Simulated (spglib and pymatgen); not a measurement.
# BaYb2O4 in Pnma

Space group Pnma (No. 62); a = 10.3741 Å, b = 3.5445 Å, c = 12.1152 Å, α = β = γ = 90.00°

```tsv
atom	site	symmetry	x	y	z
Ba	4c	.m.	0.2485	0.2500	0.1541
Yb	4c	.m.	0.0780	0.2500	0.8912
Yb	4c	.m.	0.0790	0.2500	0.3924
O	4c	.m.	0.4838	0.2500	0.2780
O	4c	.m.	0.0699	0.2500	0.5804
O	4c	.m.	0.1185	0.7500	0.0176
O	4c	.m.	0.2133	0.7500	0.3333
```

### Question
How many optical modes are there at Γ, of which symmetry, and which show in IR and Raman spectra?

### Answer
Point group mmm, 28 atoms in the primitive cell, 84 modes. Γ = 14Ag + 7B1g + 14B2g + 7B3g + 7Au + 14B1u + 7B2u + 14B3u. Acoustic: B1u + B2u + B3u. IR active: 13B1u + 6B2u + 13B3u. Raman active: 14Ag + 7B1g + 14B2g + 7B3g. Silent: 7Au. (Labels as in phonopy's character tables, standard setting.)

Coordinates from mp-754422 of the Materials Project (computed, not measured). (spglib and pymatgen; tolerance 0.01 Å.)
